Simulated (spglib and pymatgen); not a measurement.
InBiO₃: one structure

```
CELL_PARAMETERS angstrom
      6.09561     0.00000     0.00000
      0.00000     8.20361     0.00000
      0.00000     0.00000     5.67835
ATOMIC_POSITIONS crystal
  In 0.00000 0.50000 0.50000
  In 0.50000 0.50000 0.00000
  In 0.50000 0.00000 0.00000
  In 0.00000 0.00000 0.50000
  Bi 0.95481 0.25000 0.01210
  Bi 0.04519 0.75000 0.98790
  Bi 0.54519 0.75000 0.51210
  Bi 0.45481 0.25000 0.48790
  O  0.95045 0.75000 0.36682
  O  0.04955 0.25000 0.63318
  O  0.54955 0.25000 0.86682
  O  0.45045 0.75000 0.13318
  O  0.18398 0.05842 0.17212
  O  0.81602 0.94158 0.82788
  O  0.31602 0.94158 0.67212
  O  0.68398 0.05842 0.32788
  O  0.68398 0.44158 0.32788
  O  0.31602 0.55842 0.67212
  O  0.81602 0.55842 0.82788
  O  0.18398 0.44158 0.17212
```

Question: Give the reciprocal lattice vectors (with 2π) and the volume of the Brillouin zone.

Answer: rows in 1/Å:
```
1.0308  0.0000  0.0000
0.0000  0.7659  0.0000
0.0000  0.0000  1.1065
```

Zone volume 0.8736 Å⁻³.

Question: Reduce the Γ-centred 4×3×4 Monkhorst–Pack mesh by symmetry and time reversal: how many points are left?

Answer: 18 of 48.

Structure: Materials Project mp-561102, relaxed with DFT. (spglib and pymatgen; tolerance 0.01 Å.)
